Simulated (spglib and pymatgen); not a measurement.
Simulated powder pattern, Fe Kα, λ = 1.93735 Å (kinematic, ideal powder, no thermal factors, no anomalous dispersion; the 14 strongest lines at most, above 1 %, up to 2θ = 90°):

| 2θ (°) | I/Imax (%) |
|---|---|
| 23.58 | 7.5 |
| 31.02 | 100 |
| 39.33 | 13 |
| 42.47 | 50 |
| 44.45 | 8.9 |
| 48.23 | 11 |
| 50.92 | 3.5 |
| 63.16 | 44 |
| 64.67 | 14 |
| 69.86 | 1.4 |
| 73.46 | 6.8 |
| 80.48 | 14 |
| 83.93 | 3.0 |
| 84.63 | 7.2 |

Pick the candidate that matches the pattern.
(A) Ca4Sb2O, I4/mmm (No. 139), a = b = 4.7001 Å, c = 16.2998 Å, α = β = γ = 90.00°
(B) CrBrO, Pmmn, origin choice 1 (No. 59), a = 3.3527 Å, b = 3.9488 Å, c = 8.8693 Å, α = β = γ = 90.00°
(C) KCrO2, R-3m, hexagonal axes (No. 166), a = b = 3.0617 Å, c = 17.8064 Å, α = β = 90.00°, γ = 120.00°
(D) CaCrO4, I4₁/amd, origin choice 1 (No. 141), a = b = 7.2439 Å, c = 6.2719 Å, α = β = γ = 90.00°

D, CaCrO4, I4₁/amd, origin choice 1 (No. 141), a = b = 7.2439 Å, c = 6.2719 Å, α = β = γ = 90.00°

Other candidates: Ca4Sb2O, DFT-relaxed, Materials Project mp-13660; CrBrO, DFT-relaxed, Materials Project mp-27842; KCrO2, DFT-relaxed, Materials Project mp-546552.

Coordinates from mp-19215 of the Materials Project (computed, not measured). Analysis: spglib and pymatgen, 0.01 Å.
